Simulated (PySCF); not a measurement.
Level of theory: PBE-D3(BJ)/def2-TZVP // PBE-D3(BJ)/def2-SVP in PySCF 2.14.0. Isolated molecules, 0 K electronic values unless said otherwise. One relaxed conformer stands for a flexible species; it need not be the lowest. 

Reference species: [Zr(NH2)4] (neutral, multiplicity 1).

* **LUMO**: -0.84 eV
* **mean distance from the central atom to its bonded neighbours**: 2.059 Å
* **HOMO–LUMO gap**: 4.50 eV

Changed species: [Zr(OH)4] (0 of 4 OH replaced by NH2; the reference has 4 of 4 OH replaced by NH2).

### Question
What does the change do to the LUMO, mean distance from the central atom to its bonded neighbours and HOMO–LUMO gap?

### Answer
the LUMO rises by 0.20 eV, to -0.64 eV; the mean distance from the central atom to its bonded neighbours decreases by 0.120 Å, to 1.939 Å; the HOMO–LUMO gap increases by 1.62 eV, to 6.12 eV.
